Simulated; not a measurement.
Band structure of CoAgO2 (P1, 8 atoms in the cell).

```yaml
crystal:
  lattice:
    - [2.86152, 0.00000, 0.00000]
    - [-1.43076, 2.47815, 0.00000]
    - [0.00000, 0.00000, 12.28569]
  atoms:
    - { symbol: Co, position: [0.00153, 0.98902, 0.99820] }
    - { symbol: Co, position: [0.03215, 0.02227, 0.49548] }
    - { symbol: Ag, position: [0.68736, 0.34028, 0.75363] }
    - { symbol: Ag, position: [0.31118, 0.65315, 0.24952] }
    - { symbol: O, position: [0.67104, 0.36091, 0.57886] }
    - { symbol: O, position: [0.34046, 0.66906, 0.43044] }
    - { symbol: O, position: [0.31234, 0.65170, 0.07399] }
    - { symbol: O, position: [0.64395, 0.31361, 0.91987] }
```

Computed with LDA (PW92), PAW files made with PBE (plane waves).

Settings: kpoints.mp_grid.grid = 6 6 2; hamiltonian.xc = lda; hamiltonian.pseudopotentials = {kind: paw} (an earlier, softer set of the program's PAW files); scf.occupations.method = fixed; kpoints.band_path.npoints = 8.

The starting cell comes from a database of computed structures (which also holds hypothetical and non-ambient phases and stackings), without a prior relaxation at this level. Its atoms were displaced at random from the sites of space group no. 194. Spin polarisation is off, so a magnetic state, if there is one, cannot be reached.

Question: Predict the gap along the standard path and the places of the band edges.

Answer: The gap along the path is 0.11 eV, from H to a point between Γ and M; the smallest direct gap on it is 0.31 eV.

Levels in eV from the top of the valence band on the path, bands 45 to 52:
```csv
point,45,46,47,48,49,50,51,52
Γ,-1.17,-1.04,-1.01,-0.05,1.15,1.81,2.05,2.18
M,-0.76,-0.72,-0.42,-0.37,1.45,1.56,1.93,2.14
K,-0.53,-0.25,-0.19,-0.02,1.22,1.39,1.44,1.67
A,-1.17,-1.05,-0.57,-0.26,1.18,1.68,2.06,2.12
L,-0.76,-0.72,-0.41,-0.37,1.51,1.51,1.95,2.12
H,-0.53,-0.27,-0.18,0.00,1.19,1.40,1.42,1.70
```

Keys are those of the program.
